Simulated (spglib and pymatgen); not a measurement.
Space group Cmc2₁ (No. 36); a = 11.630 Å, b = 6.744 Å, c = 5.964 Å, α = 90.00°, β = 90.00°, γ = 90.00°

```
atom  site  symmetry       x       y       z
----  ----  --------  ------  ------  ------
Li      8b         1  0.3336  0.1570  0.0089
Si      4a       m..  0.0000  0.1652  0.9970
S       8b         1  0.3489  0.1912  0.4104
S       4a       m..  0.0000  0.1386  0.3691
```

**Question.** Which reflections appear in the electron diffraction pattern down [010]?

**Answer.** one of each Friedel pair, out to 0.77 1/Å (kinematic intensities, thin crystal, no double diffraction; above 0.5 % of the strongest):

```csv
hkl,g (1/Å),d (Å),I (%)
200,0.172,5.815,12
002,0.335,2.982,100
202,0.377,2.653,2.0
2 0 -2,0.377,2.653,2.0
402,0.480,2.082,0.6
4 0 -2,0.480,2.082,0.6
600,0.516,1.938,53
602,0.615,1.625,21
6 0 -2,0.615,1.625,21
004,0.671,1.491,5.0
800,0.688,1.454,7.2
404,0.754,1.327,2.4
4 0 -4,0.754,1.327,2.4
802,0.765,1.307,3.3
8 0 -2,0.765,1.307,3.3
```

Structure: Materials Project mp-1210789, relaxed with DFT. (spglib and pymatgen; tolerance 0.01 Å.)
